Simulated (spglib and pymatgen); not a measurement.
## Dy2S3 in Pnma

Space group Pnma (No. 62); a = 7.3021 Å, b = 3.8738 Å, c = 15.1590 Å, α = 90.00°, β = 90.00°, γ = 90.00°

| atom | site | symmetry | x | y | z |
|---|---|---|---|---|---|
| Dy | 4c | .m. | 0.2665 | 0.2500 | 0.0428 |
| Dy | 4c | .m. | 0.1413 | 0.2500 | 0.7956 |
| S | 4c | .m. | 0.1510 | 0.2500 | 0.2183 |
| S | 4c | .m. | 0.3764 | 0.2500 | 0.4324 |
| S | 4c | .m. | 0.0108 | 0.2500 | 0.6075 |

Question: List all atoms of the conventional cell.

Answer: 20 atoms, in fractional coordinates:

```json
[
 {"atom": "Dy", "x": "0.2335", "y": "0.7500", "z": "0.5428"},
 {"atom": "Dy", "x": "0.2665", "y": "0.2500", "z": "0.0428"},
 {"atom": "Dy", "x": "0.7335", "y": "0.7500", "z": "0.9572"},
 {"atom": "Dy", "x": "0.7665", "y": "0.2500", "z": "0.4572"},
 {"atom": "Dy", "x": "0.1413", "y": "0.2500", "z": "0.7956"},
 {"atom": "Dy", "x": "0.3587", "y": "0.7500", "z": "0.2956"},
 {"atom": "Dy", "x": "0.6413", "y": "0.2500", "z": "0.7044"},
 {"atom": "Dy", "x": "0.8587", "y": "0.7500", "z": "0.2044"},
 {"atom": "S", "x": "0.1510", "y": "0.2500", "z": "0.2183"},
 {"atom": "S", "x": "0.3490", "y": "0.7500", "z": "0.7183"},
 {"atom": "S", "x": "0.6510", "y": "0.2500", "z": "0.2817"},
 {"atom": "S", "x": "0.8490", "y": "0.7500", "z": "0.7817"},
 {"atom": "S", "x": "0.1236", "y": "0.7500", "z": "0.9324"},
 {"atom": "S", "x": "0.3764", "y": "0.2500", "z": "0.4324"},
 {"atom": "S", "x": "0.6236", "y": "0.7500", "z": "0.5676"},
 {"atom": "S", "x": "0.8764", "y": "0.2500", "z": "0.0676"},
 {"atom": "S", "x": "0.0108", "y": "0.2500", "z": "0.6075"},
 {"atom": "S", "x": "0.4892", "y": "0.7500", "z": "0.1075"},
 {"atom": "S", "x": "0.5108", "y": "0.2500", "z": "0.8925"},
 {"atom": "S", "x": "0.9892", "y": "0.7500", "z": "0.3925"}
]
```

Coordinates from mp-8850 of the Materials Project (computed, not measured). Analysis: spglib and pymatgen, 0.01 Å.
